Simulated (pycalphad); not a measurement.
All values are pycalphad results on the COST 507 light-alloy database (1999) (1 atm), not direct measurements. The data set is of 1999 and partly superseded. Phase fractions are per mole of atoms.

### Question
Give the equilibrium state of Sn-2.357Al (wt.%) at 560 K.

### Answer
```
T = 560.00 K, P = 101325 Pa, N = 1 mol of atoms
G = -30832 J/mol, H = 14760 J/mol, S = 81.41 J/(mol K)  (SER reference)
chemical potentials (J/mol): Sn -32176, Al -18166
phase             fraction      x(Sn)      x(Al)
LIQUID              0.9405     0.9611     0.0389
FCC_A1              0.0595   0.000114     0.9999
```

### Question
Give the equilibrium state of Sn-2.357Al (wt.%) at 460 K.

### Answer
bct (Sn), fraction 0.909, with 0.13 Al wt.%; fcc, fraction 0.091, with 99.99 Al wt.%.

FCC_A1 is fcc.
